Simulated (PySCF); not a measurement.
Gas-phase reaction: Ti(NH₂)₄ + 2 N₂ + 4 Cl ⇌ TiCl₄ + 4 N₂H₂

Computed with PySCF and rigid-rotor harmonic-oscillator thermochemistry at 1 bar. † marks an energy on the PBE0/def2-TZVP geometry and frequencies; other levels use their own. MP2 freezes the core. Open shells (unrestricted): Cl (multiplicity 2, electronic degeneracy 6); the rest are closed-shell singlets. Spin-orbit splitting is ignored; it lowers the true energy and changes the entropy of Cl. B3LYP is the form with VWN-RPA correlation. Ti(NH₂)₄: computed as isolated molecules; such fragments, hydroxides, amides, oligomers or adducts are transient or little studied in the gas. MP2 isn't extrapolated to the basis-set limit; its ΔH°(298 K) is -118.8 kJ in def2-SVP and -163.1 kJ in def2-TZVPP. The harmonic model lacks anharmonicity and excited electronic states, which grow with temperature; levels with a mode under 35 cm⁻¹ are left out. Soft modes under 120 cm⁻¹ make the harmonic entropy rough for TiCl₄.

ΔH° and ΔS° at 298 K: B3LYP/def2-TZVP† -180 kJ, -219 J/K; MP2/def2-SVP† -119 kJ, -219 J/K; PBE0/def2-TZVP -228 kJ, -219 J/K; r2SCAN/def2-TZVP† -233 kJ, -219 J/K.

### Question
With the heat capacities included, give log10 K (1 bar) at 800, 1400, 1800, 2000, 2500 K from B3LYP/def2-TZVP†, MP2/def2-SVP†, PBE0/def2-TZVP, r2SCAN/def2-TZVP†.

### Answer
```csv
T (K),B3LYP/def2-TZVP†,MP2/def2-SVP†,PBE0/def2-TZVP,r2SCAN/def2-TZVP†
800,-0.9,-5.0,2.1,2.5
1400,-7.1,-9.4,-5.4,-5.2
1800,-9.1,-10.9,-7.7,-7.6
2000,-9.8,-11.4,-8.6,-8.4
2500,-11.1,-12.4,-10.1,-10.0
```
